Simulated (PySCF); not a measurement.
C2H3BF2O, SMILES O1C[C@@H](F)B1F. Atoms are numbered in the order given.

```xyz
9

F      1.9990    -0.2662     0.3654
B      0.7274    -0.3159     0.0358
O     -0.0651    -1.4200     0.0551
C     -1.2355    -0.6164    -0.3197
C     -0.4144     0.6818    -0.4755
F     -0.7990     1.7213     0.3443
H     -1.7044    -1.0240    -1.2279
H     -1.9600    -0.5693     0.5068
H     -0.3526     1.0442    -1.5149
```
Charge 0, spin multiplicity 1.

The structure is a stationary point at B3LYP-D3(BJ)/def2-SVP. The structure was generated by enumeration; whether it is a known compound was not checked.

The numbers are results of HF/pcSseg-1 (PySCF), not measurements.

GIAO shieldings, no solvent; atoms listed in one row are averaged. δ = σ(ref) − σ: ¹⁹F against CFCl3 (σ = 238.5 ppm); ¹¹B against BF3 (σ = 102.7 ppm); ¹⁷O against H2O (σ = 333.0 ppm); ¹³C against TMS (σ = 192.6 ppm); ¹H against TMS (σ = 31.99 ppm), references at their B3LYP-D3(BJ)/def2-TZVP geometries, non-relativistic.

Computed chemical shifts:
| nucleus | atoms | count | δ (ppm) |
|---|---|---|---|
| ¹⁹F | F1 | 1 | -61.5 |
| ¹⁹F | F6 | 1 | -217.6 |
| ¹¹B | B2 | 1 | 16.9 |
| ¹⁷O | O3 | 1 | 151.2 |
| ¹³C | C5 | 1 | 78.6 |
| ¹³C | C4 | 1 | 68.5 |
| ¹H | H9 | 1 | 5.10 |
| ¹H | H8 | 1 | 4.74 |
| ¹H | H7 | 1 | 4.63 |
